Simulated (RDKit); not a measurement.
Input file for RDKit: UFF on C2H8BN (SMILES BN(C)C), a point of a torsion scan.

```python
from rdkit import Chem
from rdkit.Chem import AllChem, rdDetermineBonds

blocks = [
'''12

B    -0.80832850    1.26308137    0.51611086
N    -0.10896810    0.16010102    0.07866683
C     1.32675356    0.02114964    0.16312576
C    -0.71877647   -1.00444445   -0.52108776
H    -1.97473670    1.28343626    0.40505540
H    -0.22409321    2.16102036    0.99110151
H     1.76052801   -0.10935798   -0.83422079
H     1.59436517   -0.85411906    0.76484978
H     1.75892202    0.90671224    0.62033038
H    -1.79559411   -0.87249539   -0.57634175
H    -0.32966915   -1.16528626   -1.53229418
H    -0.50203451   -1.90059620    0.07038324
''',
]
mol = None
for b in blocks:
    f = Chem.MolFromXYZBlock(b)
    rdDetermineBonds.DetermineBonds(f, charge=0)
    mol = f if mol is None else Chem.CombineMols(mol, f)
Chem.SanitizeMol(mol)
print(Chem.MolToSmiles(Chem.RemoveHs(mol)))
ff = AllChem.UFFGetMoleculeForceField(mol, vdwThresh=100.0, ignoreInterfragInteractions=False)
e = ff.CalcEnergy()
print(f'UFF energy {e:.6f} kcal/mol')
```

The log:

```
BN(C)C
UFF energy 35.197704 kcal/mol
```

The run finished.

Cost: about 0.010 core-seconds (a rough figure).
